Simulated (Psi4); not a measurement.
Br4Ge (SMILES [Br][Ge]([Br])([Br])[Br]), singlet, at a GFN2-xTB geometry. Base run: B3LYP/STO-3G run with Psi4.

Psi4 was given this input:
```
memory 2 GB

molecule {
0 1
Br    2.02535694   -0.86834349    0.82053862
Ge    0.00000000    0.00000000   -0.00000000
Br   -1.12672042   -1.66192741   -1.22387628
Br   -1.34295025    0.69271028    1.80166919
Br    0.44431373    1.83756062   -1.39833153
}

set {
  basis sto-3g
}

energy('b3lyp')
print_variables()
```

Each row names what was changed in the base input (with any setting that the change needs).

| change | E (Eh) | core-seconds (rough) |
|---|---|---|
| base | -12237.17811 | 4 |
| functional = mn15 | -12224.79836 | 7 |
| functional = hf (with energy('scf')) | … | 5 |
| functional = wb97x-v | -12236.44698 | 20 |
| functional = pbe | -12235.10881 | 6 |
| functional = wb97m-v | -12237.74228 | 30 |
| functional = m06 | … | 7 |
| functional = blyp | … | 4 |
| functional = x3lyp | -12236.68108 | 6 |
| functional = tpssh | … | 7 |
| functional = b3lyp5 | -12236.48953 | 5 |
| functional = scan | -12238.61522 | 6 |
| functional = cam-b3lyp | -12237.57594 | 10 |

Fill in the missing entries.


- functional = hf (with energy('scf')), E (Eh): -12230.63475
- functional = m06, E (Eh): -12237.05013
- functional = blyp, E (Eh): -12236.64110
- functional = tpssh, E (Eh): -12237.16196

Totals shift with the method and basis; they matter in differences.
